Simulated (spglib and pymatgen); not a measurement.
SrC2 in C2/c

Space group C2/c (No. 15); a = 7.0583 Å, b = 4.4317 Å, c = 7.7887 Å, α = 90.00°, β = 107.83°, γ = 90.00°

```csv
atom,site,symmetry,x,y,z
Sr,4e,2,0.0000,0.1788,0.2500
C,8f,1,0.2753,0.1469,0.0576
```

Expand the sites to the full conventional cell.

12 atoms, in fractional coordinates:

| atom | x | y | z |
|---|---|---|---|
| Sr | 0.0000 | 0.1788 | 0.2500 |
| Sr | 0.0000 | 0.8212 | 0.7500 |
| Sr | 0.5000 | 0.3212 | 0.7500 |
| Sr | 0.5000 | 0.6788 | 0.2500 |
| C | 0.2247 | 0.3531 | 0.9424 |
| C | 0.2247 | 0.6469 | 0.4424 |
| C | 0.2753 | 0.1469 | 0.0576 |
| C | 0.2753 | 0.8531 | 0.5576 |
| C | 0.7247 | 0.1469 | 0.4424 |
| C | 0.7247 | 0.8531 | 0.9424 |
| C | 0.7753 | 0.3531 | 0.5576 |
| C | 0.7753 | 0.6469 | 0.0576 |

The structure is the DFT-relaxed one (GGA, GGA+U or r2SCAN) of Materials Project entry mp-10497. Worked out with spglib and pymatgen to 0.01 Å.
